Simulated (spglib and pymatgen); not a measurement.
**Lu6InCo2 in Immm**

Space group Immm (No. 71); a = 9.2174 Å, b = 9.3373 Å, c = 9.6886 Å, α = 90.00°, β = 90.00°, γ = 90.00°

```
atom  site  symmetry       x       y       z
----  ----  --------  ------  ------  ------
Lu      8l       m..  0.0000  0.2154  0.2308
Lu      8n       ..m  0.2898  0.1875  0.0000
Lu      8m       .m.  0.2998  0.0000  0.3161
In      2c       mmm  0.0000  0.0000  0.5000
In      2a       mmm  0.0000  0.0000  0.0000
Co      4g       m2m  0.0000  0.3804  0.0000
Co      4j       mm2  0.5000  0.0000  0.1126
```

Q: Decompose the zone-centre vibrations into irreducible representations and say which are IR or Raman active.

A: Point group mmm, 18 atoms in the primitive cell, 54 modes. Γ = 8Ag + 5B1g + 5B2g + 6B3g + 3Au + 9B1u + 9B2u + 9B3u. Acoustic: B1u + B2u + B3u. IR active: 8B1u + 8B2u + 8B3u. Raman active: 8Ag + 5B1g + 5B2g + 6B3g. Silent: 3Au. (Labels as in phonopy's character tables, standard setting.)

Coordinates from mp-1210681 of the Materials Project (computed, not measured). Worked out with spglib and pymatgen to 0.01 Å.
